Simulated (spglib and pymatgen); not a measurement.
Total pair distribution g(r) of the ideal crystal, all pairs weighted alike, broadened by a Gaussian of σ = 0.08 Å:

```
r (Å) | g(r)
      0.8 |  0.00
      0.9 |  0.02
      1.0 | #### 0.53
      1.1 | ######################## 3.05
      1.2 | ############################## 3.76
      1.3 | ######## 0.99
      1.4 |  0.06
      1.5 |  0.00
      1.6 |  0.00
      1.7 |  0.00
      1.8 | # 0.08
      1.9 | ###### 0.72
      2.0 | ########### 1.42
      2.1 | ##### 0.59
      2.2 |  0.05
      2.3 |  0.00
      2.4 |  0.00
      2.5 |  0.00
      2.6 |  0.03
      2.7 | ### 0.43
      2.8 | ########## 1.31
      2.9 | ########### 1.39
      3.0 | ########## 1.22
      3.1 | ######### 1.10
      3.2 | ###### 0.79
      3.3 | ## 0.21
      3.4 | ## 0.29
      3.5 | ######## 1.03
      3.6 | ################ 2.04
      3.7 | ########################## 3.21
      3.8 | ################### 2.44
      3.9 | ######### 1.11
      4.0 | ###### 0.81
      4.1 | ####### 0.89
      4.2 | ########## 1.25
      4.3 | ############ 1.45
      4.4 | ######### 1.18
      4.5 | ######### 1.14
      4.6 | ####### 0.92
      4.7 | #### 0.47
      4.8 | ###### 0.74
      4.9 | ####### 0.90
      5.0 | ##### 0.67
      5.1 | ###### 0.73
      5.2 | ####### 0.94
      5.3 | ###### 0.73
      5.4 | ###### 0.78
      5.5 | ####### 0.83
      5.6 | ##### 0.66
      5.7 | ### 0.35
      5.8 | ##### 0.66
      5.9 | ######### 1.11
      6.0 | ######### 1.14
```

Task: Pick the candidate that matches the pair distribution.
(A) Tl2Pt(CN)4, P2₁/c (No. 14), a = 6.3334 Å, b = 7.3978 Å, c = 10.0505 Å, α = γ = 90.00°, β = 112.62°
(B) ZnPt(CN)4, P4₂/mcm (No. 132), a = b = 5.4900 Å, c = 13.3593 Å, α = β = γ = 90.00°
(C) Rb2Pt(CN)4, Imma (No. 74), a = 7.9814 Å, b = 11.3570 Å, c = 11.4020 Å, α = β = γ = 90.00°

Result: A, Tl2Pt(CN)4, P2₁/c (No. 14), a = 6.3334 Å, b = 7.3978 Å, c = 10.0505 Å, α = γ = 90.00°, β = 112.62°

Other candidates: ZnPt(CN)4, DFT-relaxed, Materials Project mp-1189491; Rb2Pt(CN)4, DFT-relaxed, Materials Project mp-1192027.

Coordinates from mp-621092 of the Materials Project (computed, not measured). Analysis: spglib and pymatgen, 0.01 Å.
